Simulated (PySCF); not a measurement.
Gas-phase reaction: W₂O₆ + 6 F₂ = 2 WF₆ + 3 O₂

Method: PySCF energies plus ideal-gas RRHO corrections (1 bar). † marks an energy on the PBE0/def2-TZVP geometry and frequencies; other levels use their own. CCSD(T) freezes the core. Open shells (unrestricted): O₂ (multiplicity 3); the rest are closed-shell singlets. W: scalar-relativistic def2 core potential, no spin-orbit coupling. W₂O₆: computed as isolated molecules; such fragments, hydroxides, amides, oligomers or adducts are transient or little studied in the gas. CCSD(T) isn't extrapolated to the basis-set limit. Warning, large T1 diagnostic: W₂O₆, WF₆ (CCSD(T)/def2-SVP†).

```
level              ΔH°(298 K), kJ
-----------------  --------------
BLYP/def2-TZVP†             -2347
CCSD(T)/def2-SVP†             ___
HF/def2-TZVP†               -2887
M06-2X/def2-TZVP†             ___
PBE/def2-SVP                -2499
PBE/def2-TZVP†                ___
PBE0/def2-SVP†              -2574
PBE0/def2-TZVP                ___
r2SCAN/def2-TZVP†           -2545
```

Task: What belongs in the gaps?

Result: 
- CCSD(T)/def2-SVP†, ΔH°(298 K), kJ: -2381
- M06-2X/def2-TZVP†, ΔH°(298 K), kJ: -2451
- PBE/def2-TZVP†, ΔH°(298 K), kJ: -2363
- PBE0/def2-TZVP, ΔH°(298 K), kJ: -2467
